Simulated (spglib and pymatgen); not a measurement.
Rb2NiF6 in Fm-3m

Space group Fm-3m (No. 225); a = b = c = 8.359 Å, α = β = γ = 90.00°

| atom | site | symmetry | x | y | z |
|---|---|---|---|---|---|
| Rb | 8c | -43m | 0.2500 | 0.2500 | 0.2500 |
| Ni | 4a | m-3m | 0.0000 | 0.0000 | 0.0000 |
| F | 24e | 4m.m | 0.0000 | 0.0000 | 0.2136 |

Decompose the zone-centre vibrations into irreducible representations and say which are IR or Raman active.

Point group m-3m, 9 atoms in the primitive cell, 27 modes. Γ = A1g + Eg + T1g + 2T2g + 4T1u + T2u. Acoustic: T1u. IR active: 3T1u. Raman active: A1g + Eg + 2T2g. Silent: T1g + T2u. (Labels as in phonopy's character tables, standard setting.)

The structure is the DFT-relaxed one (GGA, GGA+U or r2SCAN) of Materials Project entry mp-556417. (spglib and pymatgen; tolerance 0.01 Å.)
